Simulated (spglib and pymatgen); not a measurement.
**SrCaPb₆ in P4/mmm**

```cif
data_CaPb6Sr
_chemical_formula_sum 'Sr1 Ca1 Pb6'
_space_group_name_H-M_alt 'P4/mmm'
_space_group_IT_number 123
_space_group_name_Hall '-P 4 2'
_cell_length_a 4.96147
_cell_length_b 4.96147
_cell_length_c 9.91244
_cell_angle_alpha 90.000
_cell_angle_beta 90.000
_cell_angle_gamma 90.000
loop_
_atom_site_label
_atom_site_type_symbol
_atom_site_symmetry_multiplicity
_atom_site_Wyckoff_symbol
_atom_site_fract_x
_atom_site_fract_y
_atom_site_fract_z
_atom_site_occupancy
Sr1 Sr 1 b 0.00000 0.00000 0.50000 1
Ca1 Ca 1 a 0.00000 0.00000 0.00000 1
Pb1 Pb 4 i 0.00000 0.50000 0.24479 1
Pb2 Pb 1 c 0.50000 0.50000 0.00000 1
Pb3 Pb 1 d 0.50000 0.50000 0.50000 1
```

**Question.** What layers does a cut along (101) meet, and what is the surface unit cell?

**Answer.** Surface mesh 4.961 Å × 11.085 Å, angle 90.0°, area 55.00 Å². The stacking repeats (up to a lateral shift) every 4.437 Å. Layers (atoms within 0.1 Å grouped), per mesh:

```
layer  height (Å)  atoms  gap to next (Å)
-----  ----------  -----  ---------------
1            0.02    Pb2             1.11
2            1.13  Ca Pb             1.11
3            2.24    Pb2             1.11
4            3.35  Sr Pb             1.11
```

Structure: Materials Project mp-1218699, relaxed with DFT. By spglib and pymatgen, symprec 0.01 Å.
